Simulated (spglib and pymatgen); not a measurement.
**CsCa(NO2)3: one structure**

A powder of CsCa(NO2)3 is trigonal.

Simulated powder pattern, Cu Kα, λ = 1.54184 Å (kinematic, ideal powder, no thermal factors, no anomalous dispersion; the 18 strongest lines at most, above 1 %, up to 2θ = 90°):

| 2θ (°) | I/Imax (%) |
|---|---|
| 15.81 | 28 |
| 22.38 | 67 |
| 22.48 | 68 |
| 27.43 | 24 |
| 27.60 | 68 |
| 31.92 | 100 |
| 35.75 | 25 |
| 35.88 | 19 |
| 39.21 | 27 |
| 39.40 | 61 |
| 39.46 | 29 |
| 45.67 | 17 |
| 45.88 | 22 |
| 51.47 | 19 |
| 51.62 | 20 |
| 61.90 | 16 |
| 62.04 | 15 |
| 62.08 | 17 |

### Question
Assign Miller indices and find the cell.

### Answer
Centring R, a = b = 7.9114 Å, c = 9.7542 Å, α = β = 90.00°, γ = 120.00°. Lines: 15.81° (1 0 -1 1), 22.38° (0 1 -1 2), 22.48° (1 1 -2 0), 27.43° (0003), 27.60° (0 2 -2 1), 31.92° (2 0 -2 2), 35.75° (2 -1 -1 3)+(1 1 -2 3), 35.88° (2 1 -3 1)+(3 -1 -2 1), 39.21° (1 0 -1 4), 39.40° (1 2 -3 2)+(3 -2 -1 2), 39.46° (3 0 -3 0), 45.67° (0 2 -2 4), 45.88° (2 2 -4 0), 51.47° (2 1 -3 4)+(3 -1 -2 4), 51.62° (4 -1 -3 2)+(3 1 -4 2), 61.90° (4 -3 -1 4)+(1 3 -4 4), 62.04° (2 3 -5 2)+(5 -3 -2 2), 62.08° (4 1 -5 0)+(1 4 -5 0). The structure behind the pattern has space group R3, hexagonal axes (No. 146); the lines alone need not fix it.

Coordinates from mp-757826 of the Materials Project (computed, not measured). Worked out with spglib and pymatgen to 0.01 Å.
